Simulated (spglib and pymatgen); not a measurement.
Film: Zr3Rh5, Cmcm (No. 63), a = 8.7221 Å, b = 7.0026 Å, c = 8.6350 Å, α = β = γ = 90.00°.

Substrate: GaAs, F-43m (No. 216), a = b = c = 5.7502 Å, α = β = γ = 90.00°; face (001).

Find a small coincidence cell for low-index faces of Zr3Rh5 on GaAs (001), and its misfit.

One answer among several that fit: lattice matching after Zur and McGill, cells up to 250 Å², about 3 % in length and 1 % in angle, strain as put on the film; geometry alone, chemistry at the interface ignored.

```tsv
film face	film meshes	substrate meshes	area (Å²)	side 1 (Å)	side 2 (Å)	angle (°)	strain 1 (%)	strain 2 (%)
(100)	none	–	–	–	–	–	–	–
(010)	2	9	148.8	12.20	12.20	90.0	-0.6	-0.6
(001)	7	13	214.9	5.75	37.49	85.6	+2.8	-2.2
(110)	2	6	99.2	5.75	17.25	90.0	+2.8	-0.1
```

GaAs: Coordinates from mp-2534 of the Materials Project (computed, not measured).

Coordinates from mp-2626 of the Materials Project (computed, not measured). By spglib and pymatgen, symprec 0.01 Å.
